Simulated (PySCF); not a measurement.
Gas-phase reaction: 2 InCl + 2 HCl → InCl₃ + InH₂Cl

Method: PySCF energies plus ideal-gas RRHO corrections (1 bar). † marks an energy on the PBE0/def2-TZVP geometry and frequencies. MP2 freezes the core. All species are closed-shell singlets. B3LYP is the form with VWN-RPA correlation. In: scalar-relativistic def2 core potential, no spin-orbit coupling. InH₂Cl: computed as isolated molecules; such fragments, hydroxides, amides, oligomers or adducts are transient or little studied in the gas. MP2 isn't extrapolated to the basis-set limit; its ΔH°(298 K) is -89.5 kJ in def2-SVP and -36.9 kJ in def2-TZVPP. The harmonic model lacks anharmonicity and excited electronic states, which grow with temperature; levels with a mode under 35 cm⁻¹ are left out. Soft modes under 120 cm⁻¹ make the harmonic entropy rough for InCl₃.

ΔH° and ΔS° at 298 K: B3LYP/def2-TZVP† 4 kJ, -253 J/K; HF/def2-TZVP† -60 kJ, -253 J/K; MP2/def2-TZVPP† -37 kJ, -253 J/K; PBE0/def2-SVP† -46 kJ, -253 J/K.

### Question
With the heat capacities included, give log10 K (1 bar) at 1000, 1400, 1800, 2000, 2500 K from B3LYP/def2-TZVP†, HF/def2-TZVP†, MP2/def2-TZVPP†, PBE0/def2-SVP†.

### Answer
```json
[
 {"T (K)": "1000", "B3LYP/def2-TZVP†": "-13.2", "HF/def2-TZVP†": "-9.8", "MP2/def2-TZVPP†": "-11.0", "PBE0/def2-SVP†": "-10.5"},
 {"T (K)": "1400", "B3LYP/def2-TZVP†": "-12.9", "HF/def2-TZVP†": "-10.5", "MP2/def2-TZVPP†": "-11.4", "PBE0/def2-SVP†": "-11.0"},
 {"T (K)": "1800", "B3LYP/def2-TZVP†": "-12.7", "HF/def2-TZVP†": "-10.8", "MP2/def2-TZVPP†": "-11.5", "PBE0/def2-SVP†": "-11.2"},
 {"T (K)": "2000", "B3LYP/def2-TZVP†": "-12.6", "HF/def2-TZVP†": "-10.9", "MP2/def2-TZVPP†": "-11.5", "PBE0/def2-SVP†": "-11.3"},
 {"T (K)": "2500", "B3LYP/def2-TZVP†": "-12.4", "HF/def2-TZVP†": "-11.0", "MP2/def2-TZVPP†": "-11.5", "PBE0/def2-SVP†": "-11.3"}
]
```
